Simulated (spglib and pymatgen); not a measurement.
Space group Pnma (No. 62); a = 13.3955 Å, b = 4.0031 Å, c = 13.6902 Å, α = β = γ = 90.00°

```csv
atom,site,symmetry,x,y,z
Yb,4c,.m.,0.3706,0.2500,0.4179
Tm,4c,.m.,0.1080,0.2500,0.5822
Tm,4c,.m.,0.1484,0.2500,0.2038
Se,4c,.m.,0.2146,0.2500,0.7638
Se,4c,.m.,0.2559,0.2500,0.0256
Se,4c,.m.,0.0304,0.7500,0.1177
Se,4c,.m.,0.0348,0.2500,0.3818
```

Q: List the spots of the zero-order Laue zone for the beam along [210].

A: one of each Friedel pair, out to 0.72 1/Å (kinematic intensities, thin crystal, no double diffraction; above 0.5 % of the strongest):

```
hkl      g (1/Å)  d (Å)  I (%)
-------  -------  -----  -----
002        0.146  6.845    4.5
004        0.292  3.423     15
006        0.438  2.282    100
1 -2 2     0.526  1.902    2.6
1 -2 -2    0.526  1.902    2.6
1 -2 3     0.551  1.816    3.3
1 -2 -3    0.551  1.816    3.3
1 -2 4     0.584  1.714    0.7
1 -2 -4    0.584  1.714    0.7
1 -2 5     0.623  1.604    5.1
1 -2 -5    0.623  1.604    5.1
1 -2 6     0.669  1.495    9.1
1 -2 -6    0.669  1.495    9.1
1 -2 7     0.719  1.391    2.4
1 -2 -7    0.719  1.391    2.4
```

Coordinates from mp-1193091 of the Materials Project (computed, not measured). By spglib and pymatgen, symprec 0.01 Å.
